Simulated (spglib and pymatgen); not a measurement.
Simulated powder pattern, Cu Kα, λ = 1.54184 Å (kinematic, ideal powder, no thermal factors, no anomalous dispersion; the 14 strongest lines at most, above 1 %, up to 2θ = 90°):

```csv
2θ (°),I/Imax (%)
24.50,10
32.60,100
43.12,14
43.13,41
50.22,3.1
50.22,1.5
55.09,22
62.63,26
68.30,2.5
72.40,9.5
72.41,19
79.07,6.6
84.28,1.6
88.16,5.8
```

### Question
Which structure gives this pattern?
(A) Pr(FeGe)2, I4/mmm (No. 139), a = b = 4.0312 Å, c = 10.9460 Å, α = β = γ = 90.00°
(B) PrCuGe, P-6m2 (No. 187), a = b = 4.1952 Å, c = 4.1960 Å, α = β = 90.00°, γ = 120.00°
(C) PrGe3Rh, I4mm (No. 107), a = b = 4.4152 Å, c = 10.0513 Å, α = β = γ = 90.00°
(D) Pr(CuGe)2, I4/mmm (No. 139), a = b = 4.1629 Å, c = 10.1663 Å, α = β = γ = 90.00°

### Answer
B, PrCuGe, P-6m2 (No. 187), a = b = 4.1952 Å, c = 4.1960 Å, α = β = 90.00°, γ = 120.00°

Other candidates: Pr(CuGe)2, DFT-relaxed, Materials Project mp-4924; Pr(FeGe)2, DFT-relaxed, Materials Project mp-21221; PrGe3Rh, DFT-relaxed, Materials Project mp-13072.

Coordinates from mp-1219977 of the Materials Project (computed, not measured). By spglib and pymatgen, symprec 0.01 Å.
